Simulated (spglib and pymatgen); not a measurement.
KTcO4 structure problem

```cif
data_K4O16Tc4
_chemical_formula_sum 'K4 Tc4 O16'
_space_group_name_H-M_alt 'I41/a :1'
_space_group_IT_number 88
_space_group_name_Hall 'I 4bw -1bw'
_cell_length_a 5.63458
_cell_length_b 5.63458
_cell_length_c 12.60861
_cell_angle_alpha 90.000
_cell_angle_beta 90.000
_cell_angle_gamma 90.000
loop_
_space_group_symop_operation_xyz
  'x, y, z'
  '-y, x+1/2, z+1/4'
  '-x+1/2, -y+1/2, z+1/2'
  'y+1/2, -x, z+3/4'
  '-x, -y+1/2, -z+1/4'
  'y, -x, -z'
  'x+1/2, y, -z+3/4'
  '-y+1/2, x+1/2, -z+1/2'
  'x+1/2, y+1/2, z+1/2'
  '-y+1/2, x, z+3/4'
  '-x, -y, z'
  'y, -x+1/2, z+1/4'
  '-x+1/2, -y, -z+3/4'
  'y+1/2, -x+1/2, -z+1/2'
  'x, y+1/2, -z+1/4'
  '-y, x, -z'
loop_
_atom_site_label
_atom_site_type_symbol
_atom_site_symmetry_multiplicity
_atom_site_Wyckoff_symbol
_atom_site_fract_x
_atom_site_fract_y
_atom_site_fract_z
_atom_site_occupancy
K1 K 4 b 0.00000 0.00000 0.50000 1
Tc1 Tc 4 a 0.00000 0.00000 0.00000 1
O1 O 16 f 0.21995 0.38176 0.17276 1
```

### Question
Treat the ions as point charges K +1, Tc +7, O -2: what are the Madelung potentials and the lattice sum per formula unit?

### Answer
Ewald energy -357.79 eV per KTcO4 (-34521 kJ/mol). Potentials: K (4b) -14.54 V, Tc (4a) -66.96 V, O (16f) 29.04 V (zero of potential: the cell average). This is the point-charge term alone, without repulsion, polarisation or covalency.

Coordinates from mp-7621 of the Materials Project (computed, not measured). By spglib and pymatgen, symprec 0.01 Å.
